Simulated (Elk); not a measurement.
**KVI3: a ladder in the k mesh**

Wanted: the cheapest choice of the k mesh that holds the magnetic results of KVI3.

Main program and level: Elk 11.2.3 (patched build); PBE; all-electron APW+lo, Dirac cores, scalar-relativistic bands.

Report form: the programs' logs are mostly left out.

## 1. Set-up

The structure is cubic, space group Pm-3m (No. 221). Conventional cell: a = 4.610 Å, b = 4.610 Å, c = 4.610 Å, α = 90.00°, β = 90.00°, γ = 90.00°. Nearest to K lie 12 I at 3.26 Å. Nearest to V lie 6 I at 2.30 Å. Nearest to I lie 2 V at 2.30 Å and 4 K at 3.26 Å. invented: KVF3 (Pm-3m) with I for F. Farther neighbours and most contacts between anions are not listed.

The cell is a made-up one and need not be a known phase.

The V–I (2.30 Å) distance is far shorter than such contacts usually are: the cell is unrelaxed and compressed, and its state need not be the compound's.

## 2. Rung 1 (mesh 2×2×2), start ferro +

The ladder starts at a coarse mesh; cost grows with the number of points.

The last three numbers of an atom's line are a seed field in its sphere. It points against the wanted moment and shrinks by the factor reducebf each loop.

Contents of elk.in:

```
tasks
  0

xctype
  20

rgkmax
  7.0

nempty
  14

swidth
  0.002

reducebf
  0.6

epsengy
  1e-05

maxscl
  100

lmaxi
  3

spinpol
  .true.

sppath
  './'

avec
  8.71125382012 0.00000000000 0.00000000000
  0.00000000000 8.71125382012 0.00000000000
  0.00000000000 0.00000000000 8.71125382012

atoms
  3
  'K.in'
  1
  0.0000000000 0.0000000000 0.0000000000   0.000000 0.000000 0.000000
  'V.in'
  1
  0.5000000000 0.5000000000 0.5000000000   0.000000 0.000000 -0.200000
  'I.in'
  3
  0.5000000000 0.5000000000 0.0000000000   0.000000 0.000000 0.000000
  0.0000000000 0.5000000000 0.5000000000   0.000000 0.000000 0.000000
  0.5000000000 0.0000000000 0.5000000000   0.000000 0.000000 0.000000

ngridk
  2 2 2
```

Launch:

```
OMP_NUM_THREADS=4 elk
```

The job ended after 1.8 min (4 threads of Arm Neoverse V1, shared host; peak memory 0.53 GiB; 6.8 min of CPU time).

The moments died away, and this build then starts once more from a stronger push, within the same count of loops.

Spin moment in the muffin-tin sphere by atom:

```tsv
atom	spin moment in the muffin-tin sphere (μB)
K1	0.01
V2	1.19
I3	0.01
I4	0.01
I5	0.01
```

Read from the output:

* magnetization: 1.500 μB
* final state: ferromagnetic

After 51 cycles the largest moment stands at 1.19 μB.

## 3. Rung 2 (mesh 2×2×2), start ferro +

elk.in is that of step 2.

Launch:

```
OMP_NUM_THREADS=4 elk
```

Elapsed: 1.8 min, on 4 threads; peak memory 0.53 GiB.

The moments died away, and this build then starts once more from a stronger push, within the same count of loops.

Spin moment in the muffin-tin sphere by atom:

```tsv
atom	spin moment in the muffin-tin sphere (μB)
K1	0.01
V2	1.19
I3	0.01
I4	0.01
I5	0.01
```

This step gave:

* magnetization: 1.500 μB
* final state: ferromagnetic

The largest moment is that of rung 1, at 0.99 times its CPU time.

## 4. Rung 3 (mesh 4×4×4), start ferro +

elk.in: that of step 3 with these lines changed.

```diff
@@ -53,2 +53,2 @@
 ngridk
-  2 2 2
+  4 4 4
```

Launch:

```
OMP_NUM_THREADS=4 elk
```

It took 96 s on 4 threads; peak memory 0.53 GiB.

Numbers from this step:

```yaml
magnetization: 2.624 μB
final_state: ferromagnetic
largest_moment: 1.732 μB
```

The largest moment moves by +0.54 μB from rung 2, at 0.80 times its CPU time.

## 5. Rung 4 (mesh 4×4×4), start ferro +

elk.in is that of step 4.

Launch:

```
OMP_NUM_THREADS=4 elk
```

It took 96 s on 4 threads; peak memory 0.53 GiB.

Numbers from this step:

```
magnetization  : 2.624 μB
final state    : ferromagnetic
largest moment : 1.732 μB
```

The largest moment is that of rung 3, at 1.0 times its CPU time.

## 6. Rung 5 (mesh 6×6×6), start ferro +

elk.in: that of step 5 with these lines changed.

```diff
@@ -53,2 +53,2 @@
 ngridk
-  4 4 4
+  6 6 6
```

Launch:

```
OMP_NUM_THREADS=4 elk
```

Run time: 3.1 min. Hardware: 4 threads; peak memory 0.55 GiB; 12 min of CPU time.

Read from the output:

```yaml
magnetization: -1.520 μB
final_state: ferromagnetic
largest_moment: 1.075 μB
```

The seeded moments ended reversed as a whole, which leaves the pattern as it was.

The largest moment moves by -0.66 μB from rung 4, at 2.2 times its CPU time.

## 7. Side by side

Ladder, by row:

```tsv
rung	mesh	state from the first start	moment, first (μB)	CPU time (s)
1	2x2x2	ferromagnetic	1.192	409.3
2	2x2x2	ferromagnetic	1.192	406.5
3	4x4x4	ferromagnetic	1.732	324.7
4	4x4x4	ferromagnetic	1.732	325.3
5	6x6x6	ferromagnetic	1.075	722.9
```

## 8. Summary of results

```
range of the moment in the table, first start : 1.08 to 1.73 μB
range of CPU time                             : 5.4 min to 12 min
```

Only the last rung can serve as the reference, and the rung before it is still 0.66 μB away, so convergence is not shown. Rungs 1 and 2 and 3 and 4 have the same input, so their agreement tests nothing. Only the parallel start was run, so no other order was compared. The largest step comes last, so convergence is not shown. With a GGA and lmaxo under 10 this build's totals carry angular errors that reach some ten meV an atom in oxides, so smaller differences are in doubt.

[Logs and program files are shortened in this print: banners, set-up blocks, solver, clock and traceback lines can be left out without a mark of their own.]

[Logs are printed without paths, hosts, clocks, repeated set-up lines and the standing remarks that a program may print on its own settings, such as how far it seeks lower states.]

[Hosts, paths, dates, database ids (printed as entryN), source tags and the programs' standing remarks are cut or masked in the printed files.]

[Where a cell is said to come from a database of computed structures, the database is the Materials Project.]
